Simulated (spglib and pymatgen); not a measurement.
```cif
data_O14Ti8
_chemical_formula_sum 'Ti8 O14'
_space_group_name_H-M_alt 'P-1'
_space_group_IT_number 2
_space_group_name_Hall '-P 1'
_cell_length_a 5.59407
_cell_length_b 6.91285
_cell_length_c 7.12269
_cell_angle_alpha 64.270
_cell_angle_beta 71.192
_cell_angle_gamma 75.306
loop_
_space_group_symop_operation_xyz
  'x, y, z'
  '-x, -y, -z'
loop_
_atom_site_label
_atom_site_type_symbol
_atom_site_symmetry_multiplicity
_atom_site_Wyckoff_symbol
_atom_site_fract_x
_atom_site_fract_y
_atom_site_fract_z
_atom_site_occupancy
Ti1 Ti 2 i 0.31200 0.40300 0.73890 1
Ti2 Ti 2 i 0.31820 0.40440 0.23630 1
Ti3 Ti 2 i 0.78570 0.12960 0.58320 1
Ti4 Ti 2 i 0.78410 0.12280 0.09030 1
O1 O 2 i 0.11010 0.96760 0.15460 1
O2 O 2 i 0.41220 0.11660 0.73550 1
O3 O 2 i 0.14630 0.16600 0.41360 1
O4 O 2 i 0.67210 0.27790 0.29890 1
O5 O 2 i 0.52650 0.67210 0.01920 1
O6 O 2 i 0.03590 0.60440 0.12880 1
O7 O 2 i 0.29540 0.55360 0.43320 1
```

### Question
Decompose the zone-centre vibrations into irreducible representations and say which are IR or Raman active.

### Answer
Point group -1, 22 atoms in the primitive cell, 66 modes. Γ = 33Ag + 33Au. Acoustic: 3Au. IR active: 30Au. Raman active: 33Ag. Silent: none. (Labels as in phonopy's character tables, standard setting.)

### Question
Can this crystal be polar, piezoelectric or chiral, and how many independent tensor components has it?

### Answer
- Point group: -1
- Centre of inversion: yes
- Chiral (Sohncke) group: no
- Spontaneous polarisation: forbidden
- Dielectric tensor: 6 independent; non-zero ε11, ε22, ε33, ε23, ε13, ε12
- Piezoelectric tensor: all zero
- Elastic tensor: 21 independent; non-zero C11, C12, C13, C14, C15, C16, C22, C23, C24, C25, C26, C33, C34, C35, C36, C44, C45, C46, C55, C56, C66

(Cartesian frame: a along x, b in the xy plane; Voigt indices.)

The structure is the DFT-relaxed one (GGA, GGA+U or r2SCAN) of Materials Project entry mp-12205. (spglib and pymatgen; tolerance 0.01 Å.)
